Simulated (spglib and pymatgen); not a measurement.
Simulated powder pattern, Fe Kα, λ = 1.93735 Å (kinematic, ideal powder, no thermal factors, no anomalous dispersion; the 14 strongest lines at most, above 1 %, up to 2θ = 90°):

```json
[
 {"2θ (°)": "26.93", "I/Imax (%)": "28"},
 {"2θ (°)": "39.44", "I/Imax (%)": "70"},
 {"2θ (°)": "40.75", "I/Imax (%)": "82"},
 {"2θ (°)": "41.05", "I/Imax (%)": "82"},
 {"2θ (°)": "41.36", "I/Imax (%)": "100"},
 {"2θ (°)": "43.52", "I/Imax (%)": "59"},
 {"2θ (°)": "44.13", "I/Imax (%)": "63"},
 {"2θ (°)": "45.00", "I/Imax (%)": "70"},
 {"2θ (°)": "46.73", "I/Imax (%)": "34"},
 {"2θ (°)": "49.80", "I/Imax (%)": "51"},
 {"2θ (°)": "50.86", "I/Imax (%)": "36"},
 {"2θ (°)": "53.48", "I/Imax (%)": "31"},
 {"2θ (°)": "55.01", "I/Imax (%)": "32"},
 {"2θ (°)": "63.23", "I/Imax (%)": "40"}
]
```

**Question.** Pick the candidate that matches the pattern.
(A) Lu3Pt, Pnma (No. 62), a = 6.8702 Å, b = 9.2955 Å, c = 6.3191 Å, α = β = γ = 90.00°
(B) PtS2, P-3m1 (No. 164), a = b = 3.5487 Å, c = 5.5971 Å, α = β = 90.00°, γ = 120.00°
(C) LuN, Fm-3m (No. 225), a = b = c = 4.7240 Å, α = β = γ = 90.00°
(D) GePt, Pnma (No. 62), a = 5.7560 Å, b = 3.7300 Å, c = 6.1116 Å, α = β = γ = 90.00°

**Answer.** A, Lu3Pt, Pnma (No. 62), a = 6.8702 Å, b = 9.2955 Å, c = 6.3191 Å, α = β = γ = 90.00°

Other candidates: LuN, DFT-relaxed, Materials Project mp-1102; GePt, DFT-relaxed, Materials Project mp-542640; PtS2, DFT-relaxed, Materials Project mp-762.

Structure: Materials Project mp-1189834, relaxed with DFT. By spglib and pymatgen, symprec 0.01 Å.
